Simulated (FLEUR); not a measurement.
Worked example: self-consistent single point of Be5Pt (P1, 6 atoms in the cell) in FLEUR.

Level of theory: PBEsol, all-electron FLAPW (FLEUR), scalar-relativistic valence in FLEUR.

The change in words: lattice scaled by 0.98. Reference geometry:
```
CELL_PARAMETERS angstrom
      0.00000     2.98130     2.98130
      2.98130     0.00000     2.98130
      2.98130     2.98130     0.00000
ATOMIC_POSITIONS crystal
  Be 0.25693 0.26616 0.24625
  Be 0.63690 0.61105 0.12134
  Be 0.60390 0.12570 0.62981
  Be 0.61243 0.62373 0.64228
  Be 0.12997 0.63446 0.61194
  Pt 0.00987 0.98889 0.99839
```

Reference input (self-consistent single point, DFT, PBEsol, all-electron FLAPW (FLEUR), scalar-relativistic valence): Kmax = 4.4 1/bohr; GmaxXC = 17.6 1/bohr; xcFunctional = PBEs; jspins = 1; l_soc = F; mode = hist; fermiSmearingEnergy = 0.00499791 Htr; mesh (inpgen div1-3) = 5 5 5; inpgen gamma flag = false; Gmax = 17.6 1/bohr; numbands = 0; maxIterBroyd = 15. This run's input differs from it in these lines:

```diff
@@ -3,5 +3,5 @@
 &input film=f /
-0.0000000000 5.6338404953 5.6338404953
-5.6338404953 0.0000000000 5.6338404953
-5.6338404953 5.6338404953 -0.0000000000
+0.0000000000 5.5211636854 5.5211636854
+5.5211636854 0.0000000000 5.5211636854
+5.5211636854 5.5211636854 -0.0000000000
 1.0
@@ -48,5 +48,5 @@
          <bravaisMatrix>
-            <row-1>    0.0000000000000000     5.6338404953000003     5.6338404953000003</row-1>
-            <row-2>    5.6338404953000003     0.0000000000000000     5.6338404953000003</row-2>
-            <row-3>    5.6338404953000003     5.6338404953000003     0.0000000000000000</row-3>
+            <row-1>    0.0000000000000000     5.5211636854000004     5.5211636854000004</row-1>
+            <row-2>    5.5211636854000004     0.0000000000000000     5.5211636854000004</row-2>
+            <row-3>    5.5211636854000004     5.5211636854000004     0.0000000000000000</row-3>
          </bravaisMatrix>
```

Output (repeated stretches shortened):

```
 Iteration:     1   Distance:      28.24294864 me/bohr^3
 Iteration:     2   Distance:      21.90257567 me/bohr^3
 Iteration:     3   Distance:       7.96660966 me/bohr^3
 Iteration:     4   Distance:       5.91596142 me/bohr^3
 Iteration:     5   Distance:       2.70412547 me/bohr^3
   [... 10 lines left out ...]
 Iteration:    16   Distance:       0.00006326 me/bohr^3
 Iteration:    17   Distance:       0.00003815 me/bohr^3
 Iteration:    18   Distance:       0.00001014 me/bohr^3
 Iteration:    19   Distance:       0.00000168 me/bohr^3
 Reset of history
 Run finished successfully
 Stop message:
   Structural relaxation: new displacements generated

[file out, last iteration]
             iter=     20
[...]
          total density-effective poten   -3.2535606670E+04
          total charge density-energy d   -3.6638749067E+02
 Updated energy parameters for spin:           1
[...]
 fermi energy and band-weighting factors:

[...]
FERMIE:
          first approx. to ef    (T=0)  :   0.407614 htr   (energy of the highest occ. eigenvalue)
          number of occ. states  (T=0)  :        819
          first approx. to seigv (T=0)  :  -5.099067 htr
          sum of weights of occ. states :  13.000000
          sum of semicore charge        :   0.000000 e
FERHIS:  Fermi-Energy by histogram:
          bandgap                     :   0.018449 htr
   [... lines left out ...]
          charge neutrality (T=0)     :   0.000000    (zero if the highest occ. eigenvalue is "entirely" occupied)
     EF_NEWTON:  Adjust Fermi-Energy by Newton-Method.
 Direct bandgap for spin            1 :    6.8598511913037397E-002  Htr
 ---->    free energy=                    -18515.0915060570 htr
   [... lines left out ...]
 TOTAL FORCE FOR ATOM TYPE=  4  X= -4.053   Y= -4.115   Z= -4.217
                       FX_TOT=-0.019530 FY_TOT=-0.003884 FZ_TOT= 0.003448
 TOTAL FORCE FOR ATOM TYPE=  5  X= -4.161   Y= -1.425   Z= -1.301
                       FX_TOT= 0.002786 FY_TOT=-0.002050 FZ_TOT=-0.005836
 TOTAL FORCE FOR ATOM TYPE=  6  X= -0.070   Y=  0.046   Z= -0.007
                       FX_TOT= 0.012512 FY_TOT=-0.010181 FZ_TOT=-0.003004
```

The run converged in 19 iterations. FLEUR gives forces in its relaxation mode, with a further iteration, so its stop message speaks of a relaxation. Against the reference run the free energy rises by 14.1 meV/atom, the largest force goes from 0.874 to 1.039 eV/Å and the gap on the mesh goes from 0.381 to 0.502 eV.

The starting cell comes from a database of computed structures (which also holds hypothetical and non-ambient phases and stackings), without a prior relaxation at this level. Its atoms were displaced at random from the sites of space group no. 216. For this run, on top of that: lattice scaled by 0.98. Spin-orbit coupling is off. Values depend on the basis (sphere radii, cutoffs, local orbitals), which need not be converged. Forces in this geometry exceed 1 eV/Å.

Cost on one core of a shared machine: roughly 8 min.
